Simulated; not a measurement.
# HfH3 (Pm-3m): phonons and vibrational spectra

Wanted: phonon frequencies of HfH3 (Pm-3m) and what follows from them.

Method: DFT PBEsol, scalar-relativistic, plane waves, PAW.

## (1) The starting structure

Symmetry: Pm-3m, No. 221, cubic system. Conventional cell: a = 3.085 Å, b = 3.085 Å, c = 3.085 Å, α = 90.00°, β = 90.00°, γ = 90.00°. Nearest to Hf lie 12 H at 2.18 Å. Nearest to H lie 4 Hf at 2.18 Å and 8 H at 2.18 Å. Farther neighbours are not listed.

## (2) Relaxation

Harmonic phonons are second derivatives at a point where the forces vanish, and they are wanted at zero stress, so atoms and cell are relaxed first.

input.yaml reads:

```yaml
crystal:
  lattice:
    - [3.084554, 0.0, 0.0]
    - [0.0, 3.084554, 0.0]
    - [0.0, 0.0, 3.084554]
  atoms:
    - { symbol: Hf, position: [0.0, 0.0, 0.0] }
    - { symbol: H, position: [0.0, 0.5, 0.5] }
    - { symbol: H, position: [0.5, 0.0, 0.5] }
    - { symbol: H, position: [0.5, 0.5, 0.0] }
kpoints:
  mp_grid: { grid: [12, 12, 12] }
hamiltonian:
  xc: pbesol
scf:
  occupations: { method: gaussian, width: 0.1 }
output:
  forces: true
  stress: true
  eigenvalues: true
  write_density: true
  write_potential: true
  elf: true
  volumetric_format: npy
relax:
  adjacent_minimum: "off"
  f_tol: 0.005
  max_steps: 80
  cell: { stress_tol: 0.05 }
```

Run with:

```bash
$ dft run input.yaml --threads 4 --pin off --max-ram 7168MiB --backend cpu --events-out ev --progress --plain --runs-dir out
```

Numbers of over 12 decimals in the logs are rounded to 6 here.

Output:

```text
Engine: dft, aarch64-unknown-linux-gnu
Pseudopotentials: kind: paw
Pseudopotential: Hf, paw, valence charge 26, recommended cutoff 420 eV (normal), Hf.paw
Pseudopotential: H, paw, valence charge 1, recommended cutoff 420 eV (normal), H.paw
Functional definition: PBEsol
  exchange = pbesol_x
  correlation = pbesol_c
Crystal: 4 atoms, lattice volume = 29.348 Å³
Basis set: ecut = 420 eV, 587 PW (Γ), exchange–correlation on 48×48×48 points (8 copies of the dense FFT grid, shifted against one another)
Bands: 19, of which v1, the nominal top of the filled ones, is band 15 counted from 1 (14 counted from 0)
Symmetry: 48 space group operations
Space group: Pm-3m (ITA 221), of the structure as read, at distance tolerance 3.1e-5 Å
k-points: 84 of 1728
Non-local potential: Hf, projectors of the file, l = 0: 3, l = 1: 2, l = 2: 2, l = 3: 3
Non-local potential: H, projectors of the file, l = 0: 2, l = 1: 1
PAW form: soft (Blöchl's): semilocal exchange-correlation on the pseudo side does not see the compensation charge
PAW frozen core: Hf, regenerated for the run's functional, and the local potential with it (the file was generated under x = pbe(κ = 0.804, μ = 0.219515), c = pbe(β = 0.066725))
PAW one-centre angular grid: Hf, 590 points (default); XC on 64 Gauss nodes
PAW one-centre angular grid: H, 110 points (default); XC on 64 Gauss nodes
Initial density: superposition of atomic densities (neutral atoms: chi_scale 0, normalization atom), corrected by the library's trained network
Initial wavefunctions: pseudopotential atomic-orbital guess
Functional: x = pbesol(κ = 0.804, μ = 0.123457), c = pbesol(β = 0.046)
SCF iter   1: F=—  HF=-15646.168620 eV  |F-HF|=—  |Δ(HF+E_count)|=         —  Δρ=1.06e-2  dr2=2.33e-2  ethr=1.77e-3  ⟨swp⟩=4.4  Hψ=6176  notcnv=0
preconditioner: auto → none  [insulator: Δε(μ)=0.134 eV  Ē_g=18.397 eV  σ=0.100 eV  W_gap=0.60  n_scr=6 (ndim 8)  ℏωp=35.6 eV  f_vac=0.000  D(μ)=0.78/eV (n_scr^D=6)  ε∞_Penn≈4.7]
SCF iter   2: F=—  HF=-15646.161342 eV  |F-HF|=—  |Δ(HF+E_count)|=   7.28e-3  Δρ=3.02e-3  dr2=1.31e-3  ethr=8.02e-5  ⟨swp⟩=1.1  Hψ=2285  notcnv=0
SCF iter   3: F=—  HF=-15646.161091 eV  |F-HF|=—  |Δ(HF+E_count)|=   2.51e-4  Δρ=9.58e-4  dr2=1.11e-4  ethr=4.51e-6  ⟨swp⟩=2.3  Hψ=2730  notcnv=0  defer=1
SCF iter   4: F=—  HF=-15646.161062 eV  |F-HF|=—  |Δ(HF+E_count)|=   2.92e-5  Δρ=2.52e-4  dr2=1.10e-5  ethr=3.84e-7  ⟨swp⟩=2.0  Hψ=2640  notcnv=0  defer=1
SCF iter   5: F=—  HF=-15646.161050 eV  |F-HF|=—  |Δ(HF+E_count)|=   1.16e-5  Δρ=8.28e-5  dr2=6.39e-7  ethr=3.81e-8  ⟨swp⟩=2.0  Hψ=2778  notcnv=0  defer=1
SCF iter   6: F=-15646.161050 eV  HF=-15646.161050 eV  |F-HF|=1.06e-9  |Δ(HF+E_count)|=   4.44e-7  Δρ=3.05e-6  dr2=1.33e-9  ethr=3.45e-10  ⟨swp⟩=9.6  Hψ=10663  notcnv=0
SCF 1 converged in 6 iterations: F = -15646.161050 eV  dr2 = 1.33e-9
  greatest PAW one-centre occupation: 0.998 electrons in one spin orbital (limit 2), on the Hf atom at site 0 (counted from 0), in its partial waves of l = 3
relax step   1: F+E_penalty+E_count = -15646.16105044 eV  Δ(F+E_penalty+E_count) = +0.000e0 eV  max|allowed force component| = 8.628e-31 eV/Å  Δτ_max = 0.0000 Å  P = -3.764 GPa  Ω = 29.348 Å³  (6 SCF iters, dr2 threshold 1.00e-7 eV, accepted)
Crystal: 4 atoms, lattice volume = 26.906 Å³
Basis set: ecut = 420 eV, 515 PW (Γ), exchange–correlation on 48×48×48 points (8 copies of the dense FFT grid, shifted against one another)
Initial density: handed on by an earlier stage of this run
Initial wavefunctions: those handed on with the density
iter 1 solved again at ethr=4.78e-5 eV; its pass at ethr=3.10e-3 eV (dr2=1.39e-2 eV) is discarded
SCF iter   1: F=—  HF=-15646.128167 eV  |F-HF|=—  |Δ(HF+E_count)|=         —  Δρ=9.19e-3  dr2=1.43e-2  ethr=4.78e-5  ⟨swp⟩=1.0  Hψ=8388  notcnv=0
preconditioner: auto → none  [metal: Δε(μ)=0.092 eV  Ē_g=18.574 eV  σ=0.100 eV  W_gap=0.45  n_scr=6 (ndim 8)  ℏωp=37.2 eV  f_vac=0.000  D(μ)=0.90/eV (n_scr^D=6)]
SCF iter   2: F=—  HF=-15646.124762 eV  |F-HF|=—  |Δ(HF+E_count)|=   3.40e-3  Δρ=2.85e-3  dr2=1.68e-3  ethr=4.78e-5  ⟨swp⟩=2.0  Hψ=2854  notcnv=0
SCF iter   3: F=—  HF=-15646.124453 eV  |F-HF|=—  |Δ(HF+E_count)|=   3.09e-4  Δρ=1.46e-3  dr2=3.37e-4  ethr=5.80e-6  ⟨swp⟩=2.0  Hψ=2690  notcnv=0
SCF iter   4: F=—  HF=-15646.124397 eV  |F-HF|=—  |Δ(HF+E_count)|=   5.57e-5  Δρ=2.95e-4  dr2=1.13e-5  ethr=1.16e-6  ⟨swp⟩=2.0  Hψ=2717  notcnv=0  defer=5
SCF iter   5: F=—  HF=-15646.124403 eV  |F-HF|=—  |Δ(HF+E_count)|=   5.92e-6  Δρ=6.21e-5  dr2=3.50e-7  ethr=1.38e-9  ⟨swp⟩=7.9  Hψ=11308  notcnv=0
SCF iter   6: F=-15646.124403 eV  HF=-15646.124403 eV  |F-HF|=3.67e-10  |Δ(HF+E_count)|=   6.47e-8  Δρ=3.22e-6  dr2=8.60e-10  ethr=1.21e-9  ⟨swp⟩=7.9  Hψ=9312  notcnv=0
SCF 2 converged in 6 iterations: F = -15646.124403 eV  dr2 = 8.60e-10
relax step   2: F+E_penalty+E_count = -15646.12440329 eV  Δ(F+E_penalty+E_count) = +3.665e-2 eV  max|allowed force component| = 6.574e-31 eV/Å  Δτ_max = 0.0000 Å  P = +9.907 GPa  Ω = 26.906 Å³  energy of the carried Pulay correction = +3.258e-3 eV  (6 SCF iters, dr2 threshold 4.00e-7 eV, rejected (line search))
Crystal: 4 atoms, lattice volume = 28.632 Å³
iter 1 solved again at ethr=2.86e-5 eV; its pass at ethr=3.10e-3 eV (dr2=8.30e-3 eV) is discarded
SCF iter   1: F=—  HF=-15646.173281 eV  |F-HF|=—  |Δ(HF+E_count)|=         —  Δρ=6.71e-3  dr2=8.48e-3  ethr=2.86e-5  ⟨swp⟩=1.0  Hψ=8303  notcnv=0
preconditioner: auto → none  [insulator: Δε(μ)=0.124 eV  Ē_g=18.561 eV  σ=0.100 eV  W_gap=0.57  n_scr=6 (ndim 8)  ℏωp=36.1 eV  f_vac=0.001  D(μ)=0.79/eV (n_scr^D=6)  ε∞_Penn≈4.8]
SCF iter   2: F=—  HF=-15646.171395 eV  |F-HF|=—  |Δ(HF+E_count)|=   1.89e-3  Δρ=2.04e-3  dr2=9.90e-4  ethr=2.86e-5  ⟨swp⟩=2.0  Hψ=2796  notcnv=0
SCF iter   3: F=—  HF=-15646.171243 eV  |F-HF|=—  |Δ(HF+E_count)|=   1.52e-4  Δρ=1.07e-3  dr2=2.04e-4  ethr=3.41e-6  ⟨swp⟩=2.2  Hψ=2697  notcnv=0
SCF iter   4: F=—  HF=-15646.171220 eV  |F-HF|=—  |Δ(HF+E_count)|=   2.28e-5  Δρ=2.27e-4  dr2=7.22e-6  ethr=7.03e-7  ⟨swp⟩=2.0  Hψ=2711  notcnv=0
SCF iter   5: F=—  HF=-15646.171217 eV  |F-HF|=—  |Δ(HF+E_count)|=   3.77e-6  Δρ=4.79e-5  dr2=2.12e-7  ethr=2.49e-8  ⟨swp⟩=2.0  Hψ=2173  notcnv=0
SCF iter   6: F=—  HF=-15646.171217 eV  |F-HF|=—  |Δ(HF+E_count)|=   2.79e-7  Δρ=2.64e-6  dr2=7.24e-10  ethr=7.31e-10  ⟨swp⟩=2.5  Hψ=2783  notcnv=0
SCF iter   7: F=-15646.171217 eV  HF=-15646.171217 eV  |F-HF|=7.28e-12  |Δ(HF+E_count)|=  4.04e-10  Δρ=1.53e-7  dr2=3.72e-12  ethr=1.00e-12  ⟨swp⟩=6.4  Hψ=7916  notcnv=0
SCF 3 converged in 7 iterations: F = -15646.171217 eV  dr2 = 3.72e-12
relax step   3: F+E_penalty+E_count = -15646.17121694 eV  Δ(F+E_penalty+E_count) = -1.017e-2 eV  max|allowed force component| = 1.027e-30 eV/Å  Δτ_max = 0.0000 Å  P = -0.306 GPa  Ω = 28.632 Å³  energy of the carried Pulay correction = +9.260e-4 eV  (7 SCF iters, accepted)
[...]
relax step   4: F+E_penalty+E_count = -15646.17135038 eV  Δ(F+E_penalty+E_count) = -1.334e-4 eV  max|allowed force component| = 1.174e-30 eV/Å  Δτ_max = 0.0000 Å  P = -0.006 GPa  Ω = 28.574 Å³  energy of the carried Pulay correction = +1.003e-3 eV  (3 SCF iters, dr2 threshold 2.34e-7 eV, accepted)
Initial wavefunctions: pseudopotential atomic-orbital guess (no wavefunctions were taken with the density)
iter 1 solved again at ethr=9.00e-9 eV; its pass at ethr=3.10e-3 eV (dr2=2.61e-6 eV) is discarded
SCF iter   1: F=—  HF=-15646.170381 eV  |F-HF|=—  |Δ(HF+E_count)|=         —  Δρ=8.21e-5  dr2=2.91e-7  ethr=9.00e-9  ⟨swp⟩=3.2  Hψ=11322  notcnv=0
preconditioner: auto → none  [insulator: Δε(μ)=0.122 eV  Ē_g=18.485 eV  σ=0.100 eV  W_gap=0.56  n_scr=6 (ndim 8)  ℏωp=36.1 eV  f_vac=0.000  D(μ)=0.80/eV (n_scr^D=6)  ε∞_Penn≈4.8]
SCF iter   2: F=—  HF=-15646.170378 eV  |F-HF|=—  |Δ(HF+E_count)|=   3.62e-6  Δρ=4.32e-5  dr2=9.37e-8  ethr=1.00e-9  ⟨swp⟩=2.1  Hψ=2334  notcnv=0
SCF iter   3: F=—  HF=-15646.170378 eV  |F-HF|=—  |Δ(HF+E_count)|=   1.45e-7  Δρ=2.02e-5  dr2=1.86e-8  ethr=3.23e-10  ⟨swp⟩=2.0  Hψ=2811  notcnv=0
SCF iter   4: F=—  HF=-15646.170378 eV  |F-HF|=—  |Δ(HF+E_count)|=   4.45e-8  Δρ=3.14e-6  dr2=8.09e-10  ethr=6.40e-11  ⟨swp⟩=2.0  Hψ=2463  notcnv=0
SCF iter   5: F=—  HF=-15646.170378 eV  |F-HF|=—  |Δ(HF+E_count)|=  6.35e-10  Δρ=4.47e-7  dr2=1.49e-11  ethr=1.00e-12  ⟨swp⟩=4.3  Hψ=8437  notcnv=0
SCF iter   6: F=-15646.170378 eV  HF=-15646.170378 eV  |F-HF|=7.28e-12  |Δ(HF+E_count)|=  1.82e-12  Δρ=4.35e-8  dr2=1.11e-13  ethr=1.00e-12  ⟨swp⟩=5.1  Hψ=6500  notcnv=0
SCF 5 converged in 6 iterations: F = -15646.170378 eV  dr2 = 1.11e-13
relax step   5: F+E_penalty+E_count = -15646.17037774 eV  Δ(F+E_penalty+E_count) = +9.726e-4 eV  max|allowed force component| = 2.588e-31 eV/Å  Δτ_max = 0.0000 Å  P = -0.019 GPa  Ω = 28.574 Å³  stress off target by 1.86e-2 GPa  SCF on the basis re-selected at this cell (its energy is not comparable with the rows above)  (6 SCF iters)
basis re-selected at this cell: Δ(F+E_penalty+E_count) = +9.726e-4 eV, ΔP = -0.013 GPa vs the last step (what re-selecting the basis moved, of the pressure what is left beyond the Pulay correction that the steps carried, after the strain that the cell walked since its last selection, with what the two solves' SCF thresholds leave and, on support functions, any second-order correction that the steps lacked; it is no m [...]
SCF converged after 6 iterations
Free energy (F): -15646.170378 eV
Harris-Foulkes:  -15646.170378 eV  (|F-HF|=7.28e-12)
Internal energy: -15646.166399 eV  (E = F + TS)
E sigma→0 (E₀):  -15646.168388 eV
Entropy (-TS):   -0.003979 eV (-0.995 meV/atom)
Fermi energy:    17.024377 eV
--- Per-component energies (eV) ---
  E_band       = -24.152671
  E_kinetic    = 466.705300
  E_local      = -5600.137550  (includes V_loc(G=0)·N_el)
  E_nonlocal   = -1234.594284
  E_hartree    = 2613.778687
  E_xc         = -325.686112
  E_vxc        = -302.640206  (∫ρ·V_xc dr)
  E_paw        = -6808.189016  (= ΣΔE_a)
  E_vpaw       = 1418.960007  (= ΣTr[D̂ρ^β])
  E_aug_tail   = -0.003307  (compensation charges beyond the density's cutoff)
  E_ewald      = -4759.291208
  E_core_change = 1.251092  (= ΣΔE_core)
  E_smearing   = -0.003979  (= −TS)
  E_closure    = -0.000000  (closes the sum)
  Σ components = -15646.170378   (vs F -15646.170378, Δ=0.00e0)
--- Forces (eV/Å), atoms counted from 1 ---
  atom   1  Hf     0.00000000    -0.00000000    -0.00000000
  atom   2  H      0.00000000     0.00000000     0.00000000
  atom   3  H      0.00000000    -0.00000000     0.00000000
  atom   4  H     -0.00000000     0.00000000    -0.00000000
  max |Σ_I F_I| component: 2.79e-31 eV/Å
--- Stress (GPa, compression-positive) ---
       -0.018551      -0.000000      -0.000000
       -0.000000      -0.018551      -0.000000
       -0.000000      -0.000000      -0.018551
  P = ⅓ Tr σ = -0.0186 GPa (-0.186 kbar)
--- Band table (eV; the first three rows and the last of 84) ---
  k-point 0: bands = [... 11 lower, 5.3313, 12.4884, 12.4884, 21.6347, 21.6347, 21.6347, 23.5380, 23.5380]
  k-point 1: bands = [... 11 lower, 5.4817, 12.5013, 12.5935, 21.1823, 21.1823, 21.6573, 23.0326, 23.0768]
  k-point 2: bands = [... 11 lower, 5.9153, 12.4615, 12.9053, 20.2903, 20.2903, 21.7198, 21.9417, 22.2515]
  k-point 83: bands = [... 11 lower, 10.6286, 10.6286, 10.6286, 20.3339, 22.7430, 22.7430, 22.7430, 23.9652]
--- Relaxed structure (4 steps of the walk, 3 accepted, 1 SCFs on fresh bases) ---
  F+E_penalty+E_count = -15646.17037774 eV   max|allowed force component| = 2.588e-31 eV/Å   (the final SCF, on the basis selected at the relaxed cell)
  cell:  # Å, volume = 28.5739 Å³
    - [3.057194, 0, 0]
    - [0, 3.057194, 0]
    - [0, 0, 3.057194]
  atoms:
    - { symbol: Hf, position: [0, 0, 0] }
    - { symbol: H, position: [0, 0.5, 0.5] }
    - { symbol: H, position: [0.5, 0, 0.5] }
    - { symbol: H, position: [0.5, 0.5, 0] }
```

Elapsed: 5.6 s, on 4 threads of Arm Neoverse V1, shared host; peak memory 0.36 GiB; 19 s of CPU time.

Relaxation path:

```csv
step,energy less that of the first step (eV),largest force component (eV/Å),pressure (GPa),volume (Å³)
1,0.0000,0.0000,-3.76,29.35
2,0.0366,0.0000,9.91,26.91
3,-0.0102,0.0000,-0.31,28.63
4,-0.0103,0.0000,-0.01,28.57
5*,-0.0093,0.0000,-0.02,28.57
```

Relaxation steps marked * repeat the geometry before them on a plane-wave basis chosen anew for their cell, so energy and pressure can jump there. Relaxation step 2 was tried and not accepted.

Forces are held to the 48 operations that the run works with; a distortion that breaks them can't arise in this run.

| conventional cell, symmetrised | before | after | change |
| --- | --- | --- | --- |
| a (Å) | 3.085 | 3.057 | -0.9 % |
| b (Å) | 3.085 | 3.057 | -0.9 % |
| c (Å) | 3.085 | 3.057 | -0.9 % |
| volume (Å³/atom) | 7.34 | 7.14 | -2.6 % |

The relaxed structure:

```cif
data_structure
_symmetry_space_group_name_H-M 'P 1'
_symmetry_Int_Tables_number 1
_cell_length_a 3.0572
_cell_length_b 3.0572
_cell_length_c 3.0572
_cell_angle_alpha 90.000
_cell_angle_beta 90.000
_cell_angle_gamma 90.000
_cell_volume 28.57
loop_
_atom_site_label
_atom_site_type_symbol
_atom_site_fract_x
_atom_site_fract_y
_atom_site_fract_z
_atom_site_occupancy
Hf1 Hf 0.00000 0.00000 0.00000 1
H2 H 0.00000 0.50000 0.50000 1
H3 H 0.50000 0.00000 0.50000 1
H4 H 0.50000 0.50000 0.00000 1
```

This step gave:

```yaml
pressure: -0.01855 GPa
volume_per_atom: 7.143 Å³
gap_on_the_k_mesh: 0 eV
```

ELF in the ac plane at fractional y = 0.000, with atoms of Hf and H within 0.2 Å of it. It is the smooth field of the valence electrons, not physical close to the nuclei.

Ten even steps from '0' (0.15) to '9' (1.00):
```
7787520121025787
8876410121014678
8764100222001467
6541001454100145
3210015787510012
1000158999851000
1112479999974211
2222589999985222
1112479999974211
1000158999851000
3210015787510012
6541001454100145
8764100222001467
8876410121014678
7787520121025787
7788631121136887
```
Columns run along a (3.1 Å), rows up along c (3.1 Å). Atoms in or near the plane, at fractional coordinates: Hf at (0.00, 0.00), H at (0.50, 0.50).

Electrostatic potential energy in the ac plane at fractional y = 0.000, with atoms of Hf and H within 0.2 Å of it. With pseudopotentials it is smooth inside the atoms' cores, unlike the true potential.

Ten even steps from '0' (-26 eV) to '9' (15 eV):
```
1100368999863001
0001478999874100
0013689999986310
2346789999987643
6678899999998876
8889999767999988
9999997202799999
9999996000699999
9999997202799999
8889999767999988
6678899999998876
2346789999987643
0013689999986310
0001478999874100
1100368999863001
2100268999862001
```
Columns run along a (3.1 Å; values clipped at the 3rd and 97th percentile), rows up along c (3.1 Å). Atoms in or near the plane, at fractional coordinates: Hf at (0.00, 0.00), H at (0.50, 0.50).

Valence density in the ac plane at fractional y = 0.000, with atoms of Hf and H within 0.2 Å of it. It is the smooth field of the valence electrons, not physical close to the nuclei.

Ten steps, logarithmic in the rise over the least value, from '_' (0 e/Å³) to '@' (35 e/Å³):
```
@@@@%%**==::__________::==**%%@@
%%%%##++--..__________..--++##%%
****++==::______________::==++**
====--::..______________..::--==
::::..______________________..::
____________..........__________
____________..::--::..__________
____________..------..__________
____________..::--::..__________
____________..........__________
::::..______________________..::
====--::..______________..::--==
****++==::______________::==++**
%%%%##++--..__________..--++##%%
@@@@%%**==::__________::==**%%@@
@@@@%%**==::__________::==**%%@@
```
Columns run along a (3.1 Å), rows up along c (3.1 Å). Atoms in or near the plane, at fractional coordinates: Hf at (0.00, 0.00), H at (0.50, 0.50).

In this step the volume went from 7.34 to 7.14 Å³/atom.

## (3) Relaxing to small forces for the phonons

Phonons need a cell at rest on their own settings, so the relaxation is repeated with tight tolerances on forces and stress, using the mesh and the filling of the phonon run that follows.

input.yaml reads:

```yaml
crystal:
  lattice:
    - [3.0571936388, 0.0, 0.0]
    - [0.0, 3.0571936388, 0.0]
    - [0.0, 0.0, 3.0571936388]
  atoms:
    - { symbol: Hf, position: [0.0, 0.0, 0.0] }
    - { symbol: H, position: [0.0, 0.5, 0.5] }
    - { symbol: H, position: [0.5, 0.0, 0.5] }
    - { symbol: H, position: [0.5, 0.5, 0.0] }
kpoints:
  mp_grid: { grid: [12, 12, 12] }
hamiltonian:
  xc: pbesol
scf:
  occupations: { method: methfessel_paxton, width: 0.15 }
output:
  forces: true
  stress: true
  eigenvalues: true
relax:
  adjacent_minimum: "off"
  f_tol: 0.001
  max_steps: 60
  cell: { stress_tol: 0.01 }
```

Output:

```text
[...]
Crystal: 4 atoms, lattice volume = 28.574 Å³
Basis set: ecut = 420 eV, 587 PW (Γ), exchange–correlation on 48×48×48 points (8 copies of the dense FFT grid, shifted against one another)
Bands: 19, of which v1, the nominal top of the filled ones, is band 15 counted from 1 (14 counted from 0)
Symmetry: 48 space group operations
[...]
k-points: 84 of 1728
[...]
k-point 83: bands = [... 11 lower, 10.6310, 10.6310, 10.6310, 20.3369, 22.7476, 22.7476, 22.7476, 23.9698]
--- Relaxed structure (3 steps of the walk, 2 accepted, 1 SCFs on fresh bases) ---
[...]
cell:  # Å, volume = 28.5690 Å³
    - [3.057021, 0, 0.0]
    - [0, 3.057021, 0.0]
    - [0.0, 0.0, 3.057021]
  atoms:
    - { symbol: Hf, position: [0, 0, 0] }
    - { symbol: H, position: [0, 0.5, 0.5] }
    - { symbol: H, position: [0.5, 0, 0.5] }
    - { symbol: H, position: [0.5, 0.5, 0] }
[key lines of the parts left out:]
SCF converged after 5 iterations
Free energy (F): -15646.168225 eV
Fermi energy:    17.023552 eV
P = ⅓ Tr σ = 0.0004 GPa (0.004 kbar)
```

Elapsed: 3.9 s, on 4 threads; peak memory 0.36 GiB.

Little changed from the start: no atom moved by 0.005 Å and no cell edge by 0.1 %.

This step gave:

| Quantity | Value |
| --- | --- |
| pressure | 4.01e-4 GPa |
| volume per atom | 7.142 Å³ |

The forces vanish by symmetry and the pressure is 0.000 GPa, within the tolerances set. The cell now holds 7.14 Å³/atom.

[end of part 1 of 2]

[Logs are printed without paths, hosts, clocks, repeated set-up lines and the standing remarks that a program may print on its own settings, such as how far it seeks lower states.]

[Hosts, paths, dates, database ids (printed as entryN), source tags and the programs' standing remarks are cut or masked in the printed files.]
